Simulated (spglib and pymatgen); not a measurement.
An unreduced description of a crystal follows.

```
Ba2La(CuO2)3
1.0
   -4.02704     2.03393    -3.30312
    1.56619    12.00089     5.48024
    1.14779    12.53182     1.58468
Ba Cu La O
2 3 1 6
Direct
  0.30376   0.77171   0.23359
  0.68606   0.15401   0.46899
  0.64378   0.61173   0.55355
  0.99491   0.96286   0.85129
  0.34604   0.31399   0.14903
  0.99491   0.46286   0.85129
  0.84477   0.81272   0.15157
  0.14505   0.11300   0.55101
  0.86318   0.83113   0.61475
  0.12664   0.09459   0.08783
  0.62664   0.09459   0.08783
  0.36318   0.83113   0.61475
```

### Question
Reduce this cell to its standard setting and name the space group.

### Answer
Tetragonal, point group 4/mmm, Pearson symbol tP12; the primitive cell holds 12 atoms. Sites, in one of the equivalent choices of origin:

Space group P4/mmm (No. 123); a = 3.954 Å, b = 3.954 Å, c = 12.052 Å, α = 90.00°, β = 90.00°, γ = 90.00°

| atom | site | symmetry | x | y | z |
|---|---|---|---|---|---|
| Ba | 2h | 4mm | 0.5000 | 0.5000 | 0.1912 |
| La | 1d | 4/mmm | 0.5000 | 0.5000 | 0.5000 |
| Cu | 2g | 4mm | 0.0000 | 0.0000 | 0.3511 |
| Cu | 1a | 4/mmm | 0.0000 | 0.0000 | 0.0000 |
| O | 2g | 4mm | 0.0000 | 0.0000 | 0.1501 |
| O | 4i | 2mm. | 0.0000 | 0.5000 | 0.3683 |

The structure is the DFT-relaxed one (GGA, GGA+U or r2SCAN) of Materials Project entry mp-1228413. Worked out with spglib and pymatgen to 0.01 Å.
